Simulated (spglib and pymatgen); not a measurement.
**ErAsO$_{4}$: one structure**

This cell was written in a non-standard basis with a shifted origin.

```xyz
12
Lattice="-3.4978 3.4978 -3.1315 0.0000 -6.9957 6.2631 0.0000 6.9957 0.0000" Properties=species:S:1:pos:R:3 pbc="T T T"
As    -0.5232    -0.9131     2.3968
As    -0.5232     2.5847     0.8310
Er    -0.5232    -4.4110     3.9625
Er    -0.5232    -0.9131     5.5283
O     -1.8028    -0.9131     1.2868
O     -2.7416     6.0826    -1.1906
O     -1.8028     2.5847     1.9410
O     -0.5232     0.3664     3.5067
O     -0.5232     3.8642    -0.2789
O     -0.5232    -2.1926     3.5067
O     -2.7416     2.5847    -1.8447
O     -0.5232     1.3052    -0.2789
```

Question: Determine the space group and list the independent atoms.

Answer: Tetragonal, point group 4/mmm, Pearson symbol tI24; the primitive cell holds 12 atoms. Sites, in one of the equivalent choices of origin:

Space group I4₁/amd, origin choice 1 (No. 141); a = b = 6.9957 Å, c = 6.2631 Å, α = β = γ = 90.00°

```tsv
atom	site	symmetry	x	y	z
Er	4b	-4m2	0.0000	0.0000	0.5000
As	4a	-4m2	0.0000	0.0000	0.0000
O	16h	.m.	0.1829	0.0000	0.1772
```

Coordinates from mp-772156 of the Materials Project (computed, not measured). Analysis: spglib and pymatgen, 0.01 Å.
